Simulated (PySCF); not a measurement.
Gas-phase reaction: C2H4 + CH4 = C3H8

Method: PySCF energies plus ideal-gas RRHO corrections (1 bar). Table values come from the NASA 1993 polynomials. † marks an energy on the PBE0/def2-TZVP geometry and frequencies; other levels use their own. MP2 freezes the core. 6-31G* has spherical d functions here. All species are closed-shell singlets. B3LYP is the form with VWN-RPA correlation. MP2 isn't extrapolated to the basis-set limit; its ΔH°(298 K) is -103.1 kJ in def2-SVP and -93.1 kJ in def2-TZVPP. The harmonic model lacks anharmonicity and excited electronic states, which grow with temperature; levels with a mode under 35 cm⁻¹ are left out. Internal rotation in C3H8 is treated as a harmonic vibration of one conformer, which makes the entropy rough.

```tsv
level	ΔH°(298 K), kJ	minus table	ΔG°(2500 K), kJ
table	-82.6	-	244.6
B3LYP/6-31G*	-87.7	-5.1	236.6
B3LYP/def2-TZVP†	-67.4	15.2	255.2
BLYP/def2-TZVP†	-51.7	30.9	270.9
HF/6-31G*	-82.0	0.6	246.0
HF/def2-TZVP†	-64.5	18.1	258.0
MP2/def2-SVP†	-103.1	-20.5	219.5
PBE/def2-TZVP†	-85.3	-2.7	237.3
PBE0/def2-QZVP†	-95.9	-13.3	226.7
ωB97M-V/def2-TZVP†	-88.3	-5.7	234.3
ωB97X-V/def2-TZVP†	-97.4	-14.8	225.2
```
